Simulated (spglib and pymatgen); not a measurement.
# MgSe2O5: one structure

Space group Pbcn (No. 60); a = 6.8256 Å, b = 10.3952 Å, c = 6.0184 Å, α = β = γ = 90.00°

```json
[
 {"atom": "Mg", "site": "4c", "symmetry": ".2.", "x": "0.0000", "y": "0.4395", "z": "0.2500"},
 {"atom": "Se", "site": "8d", "symmetry": "1", "x": "0.1326", "y": "0.1543", "z": "0.0291"},
 {"atom": "O", "site": "4c", "symmetry": ".2.", "x": "0.0000", "y": "0.0683", "z": "0.2500"},
 {"atom": "O", "site": "8d", "symmetry": "1", "x": "0.1918", "y": "0.2915", "z": "0.1579"},
 {"atom": "O", "site": "8d", "symmetry": "1", "x": "0.3423", "y": "0.0674", "z": "0.0474"}
]
```

Primitive lattice vectors (Å):
```
 6.8256   0.0000   0.0000
 0.0000  10.3952   0.0000
 0.0000   0.0000   6.0184
```

Problem. Give the reciprocal lattice vectors (with 2π) and the volume of the Brillouin zone.

Solution. rows in 1/Å:
```
0.9205  0.0000  0.0000
0.0000  0.6044  0.0000
0.0000  0.0000  1.0440
```

Zone volume 0.5809 Å⁻³.

Problem. How many irreducible k-points remain of a Γ-centred 4×3×4 mesh, with time reversal?

Solution. 18 of 48.

Coordinates from mp-16771 of the Materials Project (computed, not measured). Worked out with spglib and pymatgen to 0.01 Å.
